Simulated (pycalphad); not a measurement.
CALPHAD calculation (pycalphad, COST 507 light-alloy database (1999)), 1 atm. No gas phase is included, though pure Zn would boil below 1370 K. The data set is of 1999 and partly superseded. Phase fractions are per mole of atoms.

Question: Give the equilibrium state of Cr-80.54Zn (wt.%) at 570 K.

Answer: 
```
T = 570.00 K, P = 101325 Pa, N = 1 mol of atoms
G = -24421 J/mol, H = 6589 J/mol, S = 54.40 J/(mol K)  (SER reference)
chemical potentials (J/mol): Cr -15834, Zn -27030
phase             fraction      x(Cr)      x(Zn)
CRZN13              0.8260     0.0714     0.9286
BCC_A2              0.1740     1.0000   4.16e-05
```

Question: Give the equilibrium state of Cr-80.54Zn (wt.%) at 1370 K.

Answer: 
```
T = 1370.00 K, P = 101325 Pa, N = 1 mol of atoms
G = -85893 J/mol, H = 42288 J/mol, S = 93.56 J/(mol K)  (SER reference)
chemical potentials (J/mol): Cr -59503, Zn -93910
phase             fraction      x(Cr)      x(Zn)
LIQUID              0.8773     0.1258     0.8742
BCC_A2              0.1227     1.0000   3.31e-05
```

Database names, with the compositions (at.%) that they take in these runs: CRZN13: Zn 93 Cr 7. BCC_A2 is bcc.
